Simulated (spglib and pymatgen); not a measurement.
Space group C2/m (No. 12); a = 9.7673 Å, b = 3.5353 Å, c = 7.0555 Å, α = γ = 90.00°, β = 106.12°

| atom | site | symmetry | x | y | z |
|---|---|---|---|---|---|
| Mg | 2c | 2/m | 0.5000 | 0.5000 | 0.5000 |
| V | 4i | m | 0.2213 | 0.0000 | 0.1766 |
| O | 4i | m | 0.2131 | 0.5000 | 0.0826 |
| O | 4i | m | 0.0762 | 0.0000 | 0.2596 |
| O | 4i | m | 0.3669 | 0.0000 | 0.3769 |

**Question.** Generate every atomic position in the conventional cell.

**Answer.** 18 atoms, in fractional coordinates:

```csv
atom,x,y,z
Mg,0.0000,0.0000,0.5000
Mg,0.5000,0.5000,0.5000
V,0.2213,0.0000,0.1766
V,0.2787,0.5000,0.8234
V,0.7213,0.5000,0.1766
V,0.7787,0.0000,0.8234
O,0.2131,0.5000,0.0826
O,0.2869,0.0000,0.9174
O,0.7131,0.0000,0.0826
O,0.7869,0.5000,0.9174
O,0.0762,0.0000,0.2596
O,0.4238,0.5000,0.7404
O,0.5762,0.5000,0.2596
O,0.9238,0.0000,0.7404
O,0.1331,0.5000,0.6231
O,0.3669,0.0000,0.3769
O,0.6331,0.0000,0.6231
O,0.8669,0.5000,0.3769
```

The structure is the DFT-relaxed one (GGA, GGA+U or r2SCAN) of Materials Project entry mp-504510. (spglib and pymatgen; tolerance 0.01 Å.)
